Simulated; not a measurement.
DFT, PBE, plane waves, its soft PAW files of 3 December: unreconstructed Si(100) slab of 16 layers, 1x1, atoms displaced (Si16), unrelaxed, 16 atoms. Basis and mesh were picked for this test and aren't claimed converged.

| Property | Value |
|---|---|
| cell | 3.84, 3.84, 30.37 Å; 90, 90, 90° |
| distance to the nearest atom | 2.28 to 2.34 Å |
| task | single point |
| k mesh | 6×6×1 |
| hamiltonian.xc | pbe |
| kind of files | paw |
| scf.occupations.method | fermi_dirac |
| scf.occupations.width | 0.05 eV |
| output.forces | true |
| binding of workers (--pin) | off |
| k-point pools (--kpoint-pools) | 1 |
| memory maximum (--max-ram) | 8GiB |
| accuracy | medium (default) |
| basis.precision | auto (default) |
| basis.xc_grid | 2 (default) |
| scf.eigensolver.kind | auto (default) |
| scf.convergence.dr2_threshold | 1e-07 (default) |
| scf.lower_state_search | light (default) |
| k-points after symmetry | 20 |
| bands at the start | 48 |
| electrons | 64 |
| plane waves at Γ | 8781 |
| cutoff (eV) | 420 |
| FFT grid | 27×27×216 |
| symmetry operations | 1 |

One run each.

All on 4 threads. Base settings, kept where nothing else is said: scf.mixing.algorithm = auto (default), scf.mixing.preconditioner = auto (default), scf.algorithm = auto (default) (scf.mixing.beta, scf.mixing.ndim, scf.mixing.q_tf not set). The settings tried:…
- scf.mixing.algorithm = broyden
- scf.mixing.preconditioner = ldos
- scf.mixing.ndim = 16
- scf.mixing.ndim = 4
- scf.algorithm = direct_min
- scf.mixing.preconditioner = kerker
- scf.mixing.algorithm = broyden, scf.mixing.beta = 0.3
- scf.mixing.preconditioner = none
- scf.mixing.algorithm = broyden, scf.mixing.preconditioner = kerker, scf.mixing.q_tf = 0.5 1/Å
- scf.mixing.algorithm = broyden, scf.mixing.beta = 0.7
- scf.mixing.algorithm = anderson, scf.mixing.ndim = 4
- scf.mixing.algorithm = anderson, scf.mixing.ndim = 16
- the base settings
- scf.mixing.algorithm = msr1
- scf.mixing.algorithm = broyden, scf.mixing.preconditioner = none
- scf.mixing.algorithm = anderson, scf.mixing.ndim = 1
- scf.mixing.algorithm = broyden, scf.mixing.beta = 1
- scf.mixing.preconditioner = kerker_dos
- scf.mixing.algorithm = broyden, scf.mixing.preconditioner = kerker, scf.mixing.q_tf = 1.5 1/Å
- scf.mixing.algorithm = anderson
- scf.mixing.preconditioner = local_kerker
- scf.mixing.algorithm = broyden, scf.mixing.beta = 0.1
- scf.mixing.algorithm = broyden, scf.mixing.preconditioner = kerker

Name the extremes by SCF iterations (all cycles of the run, searches included): fewest, most, and any that don't converge.

Fewest SCF iterations (all cycles of the run, searches included), with those close behind: scf.algorithm = direct_min (11); scf.mixing.algorithm = broyden (12); scf.mixing.algorithm = broyden, scf.mixing.beta = 0.7 (12); scf.mixing.algorithm = broyden, scf.mixing.beta = 1 (12); scf.mixing.algorithm = anderson, scf.mixing.ndim = 16 (12); the base settings (13); scf.mixing.algorithm = msr1 (13); scf.mixing.algorithm = anderson (13); scf.mixing.preconditioner = ldos (13); scf.mixing.ndim = 16 (13). Most among those that reach the base run's result: scf.mixing.algorithm = anderson, scf.mixing.ndim = 1 (38). All converged.

| setting | SCF iterations (all cycles of the run, searches included) | applications of H to a band | end |
|---|---|---|---|
| scf.algorithm = direct_min | 11 | 110211 | converged |
| scf.mixing.algorithm = broyden | 12 | 24313 | converged |
| scf.mixing.algorithm = broyden, scf.mixing.beta = 0.7 | 12 | 23046 | converged |
| scf.mixing.algorithm = broyden, scf.mixing.beta = 1 | 12 | 24313 | converged |
| scf.mixing.algorithm = anderson, scf.mixing.ndim = 16 | 12 | 24285 | converged |
| the base settings | 13 | 24192 | converged |
| scf.mixing.algorithm = msr1 | 13 | 24192 | converged |
| scf.mixing.algorithm = anderson | 13 | 25464 | converged |
| scf.mixing.preconditioner = ldos | 13 | 24192 | converged |
| scf.mixing.ndim = 16 | 13 | 24214 | converged |
| scf.mixing.algorithm = broyden, scf.mixing.beta = 0.3 | 15 | 24769 | converged |
| scf.mixing.algorithm = anderson, scf.mixing.ndim = 4 | 15 | 28053 | converged |
| scf.mixing.ndim = 4 | 15 | 26499 | converged |
| scf.mixing.algorithm = broyden, scf.mixing.preconditioner = kerker, scf.mixing.q_tf = 0.5 1/Å | 15 | 24896 | converged |
| scf.mixing.preconditioner = kerker_dos | 16 | 25053 | converged |
| scf.mixing.preconditioner = kerker | 17 | 25613 | converged |
| scf.mixing.preconditioner = local_kerker | 17 | 27482 | converged |
| scf.mixing.algorithm = broyden, scf.mixing.preconditioner = kerker, scf.mixing.q_tf = 1.5 1/Å | 17 | 27107 | converged |
| scf.mixing.algorithm = broyden, scf.mixing.preconditioner = none | 19 | 35410 | converged |
| scf.mixing.algorithm = broyden, scf.mixing.preconditioner = kerker | 19 | 30288 | converged |
| scf.mixing.preconditioner = none | 22 | 35062 | converged |
| scf.mixing.algorithm = broyden, scf.mixing.beta = 0.1 | 22 | 35143 | converged |
| scf.mixing.algorithm = anderson, scf.mixing.ndim = 1 | 38 | 209406 | converged |

An iteration's cost differs between solvers, so these counts don't give the time.

Keys are those of the program.
